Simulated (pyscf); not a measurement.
A first-order saddle from PySCF, ωB97X-D3(BJ)/def2-SVP:

```xyz
8

I      1.9901     1.0631     0.4745
Si    -0.2441     0.1252    -0.1931
I     -1.6518     2.0439     0.3119
H     -1.6601    -0.8528    -0.2231
H      0.0422    -0.1714    -1.6099
O     -0.0505    -1.2410     1.0026
H     -1.1319    -1.3461     0.6378
H      0.3198    -1.1219     1.8942
```

Surface: singlet, charge 0. Lowest wavenumbers (cm⁻¹): 1458i, 85, 109, 223, 313.

Question: What reaction is this the transition state of?

Answer: I–SiH₂–I (SMILES I[SiH2]I) + H₂O (SMILES O) <-> HO–SiH(I)–I (SMILES O[SiH](I)I) + H₂ (SMILES [H][H]), a four-centre exchange read from left to right: H–Si, H–O broken and O–Si, H–H formed. At ωB97M-D3(BJ)/def2-TZVP it lies +32.7 kcal/mol from the left side and +52.9 kcal/mol from the right (each side as separated species at their lowest minima found). On the reactant side the descent ends in a complex, 4.6 kcal/mol under the separated species and 37.6 kcal/mol under the saddle at ωB97X-D3(BJ)/def2-TZVP. This is the saddle that the search found; another between the same sides may lie lower. Elements past Kr carry the def2 core potentials, without spin-orbit coupling.
